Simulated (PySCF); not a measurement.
BrHMgS.

```xyz
4

Mg     0.0154     0.6689     0.0000
Br    -0.0034    -1.6663     0.0000
S      0.0751     2.9527     0.0000
H     -1.2676     3.0524     0.0000
```

Coordinates come from a B3LYP-D3(BJ)/def2-TZVP optimisation. Other conformers were not sampled.

All values below come from PBE0/pcSseg-2 (PySCF). Non-relativistic, no solvent.

Computed absolute GIAO shielding of each atom: isotropic value and principal components (ppm):
```tsv
atom	σ(iso)	σ11	σ22	σ33	span
Mg1	470.1	347.7	356.5	706.0	358.3
Br2	2905.4	2780.3	2811.6	3124.3	344.0
S3	835.3	780.3	802.4	923.1	142.8
H4	32.3	24.7	28.0	44.3	19.5
```
